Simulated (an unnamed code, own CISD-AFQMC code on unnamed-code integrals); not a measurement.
HFGe, SMILES `[F][GeH]` (lower singlet) (charge 0, multiplicity 1). This singlet lies 1.87 eV below the relaxed triplet at the level composite: frozen-core CCSD(T) with HF/cc-pV5Z and the correlation energy extrapolated as X^-3 from cc-pVQZ and cc-pV5Z, plus CCSDT(Q) minus CCSD(T) in cc-pVDZ // PBE0-D3(BJ)/def2-TZVP (unnamed code).

Cartesian coordinates (Å):
```xyz
3

F      1.2787    -0.3408     0.0000
Ge    -0.0906     0.7594     0.0000
H     -1.1881    -0.4186     0.0000
```
Charge 0, spin multiplicity 1.

Frozen-core energies in cc-pVDZ from the unnamed code at a geometry from PBE0-D3(BJ)/def2-TZVP; the HF reference has <S^2> = 0.00 and the T1 diagnostic is 0.014.

```tsv
level	energy (Ha)
HF	-2175.35888
MP2	-2175.64227
CCSD	-2175.66086
```

Q: Estimate the energies of CCSD(T), CCSDT, CCSDT(Q), phaseless AFQMC, CISD trial (own CISD-AFQMC code on the unnamed code integrals; ±0.39 mHa) and CCSDTQ, and give each level's difference from CCSDTQ.

A: 
```tsv
level	energy (Ha)	difference from CCSDTQ (mHa)
MP2	-2175.64227	26.27
CCSD	-2175.66086	7.68
CCSD(T)	-2175.66742	1.12
CCSDT	-2175.66791	0.62
CCSDT(Q)	-2175.66862	-0.09
phaseless AFQMC, CISD trial (own CISD-AFQMC code on the unnamed code integrals; ±0.39 mHa)	-2175.66843	0.10
CCSDTQ	-2175.66853	0.00
```
